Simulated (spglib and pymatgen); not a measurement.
```
CELL_PARAMETERS angstrom
      6.59721     0.00000     0.00000
     -3.29860     5.71335     0.00000
      0.00000     0.00000    16.40474
ATOMIC_POSITIONS crystal
  Ba 0.44871 0.00000 0.33333
  Ba 0.00000 0.44871 0.66667
  Ba 0.55129 0.55129 0.00000
  Cu 0.07753 0.43315 0.42224
  Cu 0.56685 0.64438 0.75557
  Cu 0.35562 0.92247 0.08891
  Cu 0.43315 0.07753 0.57776
  Cu 0.64438 0.56685 0.24443
  Cu 0.92247 0.35562 0.91109
  Ge 0.00000 0.28637 0.16667
  Ge 0.71363 0.71363 0.50000
  Ge 0.28637 0.00000 0.83333
  Se 0.53214 0.04059 0.94896
  Se 0.95941 0.49155 0.28229
  Se 0.50845 0.46786 0.61563
  Se 0.04059 0.53214 0.05104
  Se 0.49155 0.95941 0.71771
  Se 0.46786 0.50845 0.38437
  Se 0.89376 0.66404 0.83587
  Se 0.33596 0.22972 0.16920
  Se 0.77028 0.10624 0.50254
  Se 0.66404 0.89376 0.16413
  Se 0.22972 0.33596 0.83080
  Se 0.10624 0.77028 0.49746
```

Question: Give the reciprocal lattice vectors (with 2π) and the volume of the Brillouin zone.

Answer: rows in 1/Å:
```
0.9524  0.5499  0.0000
0.0000  1.0997  0.0000
0.0000  0.0000  0.3830
```

Zone volume 0.4012 Å⁻³.

Question: How many irreducible k-points remain of a Γ-centred 8×8×3 mesh, with time reversal?

Answer: 25 of 192.

Coordinates from mp-17252 of the Materials Project (computed, not measured). By spglib and pymatgen, symprec 0.01 Å.
